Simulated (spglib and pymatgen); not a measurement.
Zr3Al: a form to analyse

Space group P6₃/mmc (No. 194); a = b = 6.2013 Å, c = 5.0628 Å, α = β = 90.00°, γ = 120.00°

```tsv
atom	site	symmetry	x	y	z
Zr	6h	mm2	0.1720	0.3439	0.2500
Al	2d	-6m2	0.6667	0.3333	0.2500
```

Question: Which reflections appear in the electron diffraction pattern down [010]?

Answer: one of each Friedel pair, out to 0.68 1/Å (kinematic intensities, thin crystal, no double diffraction; above 0.5 % of the strongest):

```tsv
hkl	g (1/Å)	d (Å)	I (%)
100	0.186	5.370	0.5
101	0.271	3.684	4.3
1 0 -1	0.271	3.684	4.3
200	0.372	2.685	28
002	0.395	2.531	100
201	0.422	2.372	66
2 0 -1	0.422	2.372	66
202	0.543	1.842	13
2 0 -2	0.543	1.842	13
300	0.559	1.790	1.5
301	0.593	1.688	0.6
3 0 -1	0.593	1.688	0.6
103	0.621	1.610	1.2
1 0 -3	0.621	1.610	1.2
302	0.684	1.462	1.0
3 0 -2	0.684	1.462	1.0
```

Coordinates from mp-1188018 of the Materials Project (computed, not measured). Worked out with spglib and pymatgen to 0.01 Å.
